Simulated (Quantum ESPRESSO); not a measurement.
```xyz
10
Lattice="0.0000 6.3964 6.3964 6.3964 0.0000 6.3964 6.3964 6.3964 0.0000" Properties=species:S:1:pos:R:3 pbc="T T T"
Cs     9.5946     9.5946     9.5946
Cs     3.1982     3.1982     3.1982
Cs     6.3964     6.3964     6.3964
Al     0.0000     0.0000     0.0000
I      2.7807     6.3964     6.3964
I     10.0122     6.3964     6.3964
I      6.3964     2.7807     6.3964
I      6.3964    10.0122     6.3964
I      6.3964     6.3964     2.7807
I      6.3964     6.3964    10.0122
```
The cell comes from the Materials Project (a computed structure). It is Cs3AlI6 in Fm-3m; whether this form has been observed was not checked. Stability against distortions was not tested.

A lattice sum over point charges, one formal value an element (Cs +1, Al +3, I -1), with no Sternheimer factor, costs far less than a self-consistent run. Taken along the main axis of each site's self-consistent tensor, it gives:

```tsv
site	V along that axis, point charges (a.u.)
I (atoms 5, 6, 7, 8, 9, 10)	0.035
```

Question: How do the values of PBE PAW (JTH datasets; density from pw.x of a modified build of Quantum ESPRESSO, gradients reconstructed from it by a script) compare?

Answer: 
```csv
site,"Vzz, PAW (a.u.)",PAW over point charges
I,3.899,110
```
  Cores are frozen. I had no test against all-electron runs. Spin–orbit coupling is left out, a limit on I.
